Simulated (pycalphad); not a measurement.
**Freezing of Al-Mg alloys with rising Mg**

Source of the numbers: pycalphad with the COST 507 light-alloy database (1999); pressure 1 atm. These are 1990s assessments: newer ones move some temperatures and phases. Amounts are mole fractions of atoms.

Scheil-Gulliver runs (no diffusion in the solid, steps of 4 K) beside full equilibrium.

```json
[
 {"alloy": "Al-13.83Mg (at.%)", "liquidus (°C)": "594", "Scheil, half solid (°C)": "550", "Scheil, 80 % solid (°C)": "at the invariant end", "Scheil, invariant end (°C)": "450", "liquid left at that end": "0.21", "equilibrium solidus (°C)": "477"},
 {"alloy": "Al-27.65Mg (at.%)", "liquidus (°C)": "512", "Scheil, half solid (°C)": "at the invariant end", "Scheil, 80 % solid (°C)": "at the invariant end", "Scheil, invariant end (°C)": "450", "liquid left at that end": "0.63", "equilibrium solidus (°C)": "450"},
 {"alloy": "Al-82.95Mg (at.%)", "liquidus (°C)": "548", "Scheil, half solid (°C)": "468", "Scheil, 80 % solid (°C)": "at the invariant end", "Scheil, invariant end (°C)": "436", "liquid left at that end": "0.41", "equilibrium solidus (°C)": "436"}
]
```
